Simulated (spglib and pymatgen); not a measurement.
```
CELL_PARAMETERS angstrom
      5.54786     0.00000     0.00000
      0.00000     5.77004     0.00000
     -5.52152     0.00000     7.93199
ATOMIC_POSITIONS crystal
  Pr 0.23504 0.44109 0.25048
  Pr 0.76496 0.55891 0.74952
  Pr 0.76496 0.94109 0.24952
  Pr 0.23504 0.05891 0.75048
  Mg 0.50000 0.00000 0.50000
  Mg 0.50000 0.50000 0.00000
  Pt 0.00000 0.00000 0.00000
  Pt 0.00000 0.50000 0.50000
  O  0.34370 0.02972 0.24806
  O  0.65630 0.97028 0.75194
  O  0.65630 0.52972 0.25194
  O  0.34370 0.47028 0.74806
  O  0.85392 0.70623 0.05150
  O  0.14608 0.29377 0.94850
  O  0.14608 0.20623 0.44850
  O  0.85392 0.79377 0.55150
  O  0.75265 0.20212 0.04971
  O  0.24735 0.79788 0.95029
  O  0.24735 0.70212 0.45029
  O  0.75265 0.29788 0.54971
```

### Question
Find the space group, the conventional cell and the occupied Wyckoff positions.

### Answer
Monoclinic, point group 2/m, Pearson symbol mP20; the primitive cell holds 20 atoms. Sites, in one of the equivalent choices of origin:

Space group P2₁/c (No. 14); a = 5.5479 Å, b = 5.7700 Å, c = 9.6646 Å, α = γ = 90.00°, β = 124.84°

```
atom  site  symmetry       x       y       z
----  ----  --------  ------  ------  ------
Pr      4e         1  0.2350  0.4411  0.2505
Mg      2d        -1  0.5000  0.0000  0.5000
Pt      2a        -1  0.0000  0.0000  0.0000
O       4e         1  0.3437  0.0297  0.2481
O       4e         1  0.1461  0.2062  0.4485
O       4e         1  0.7526  0.2021  0.0497
```

Coordinates from mp-1209742 of the Materials Project (computed, not measured). Analysis: spglib and pymatgen, 0.01 Å.
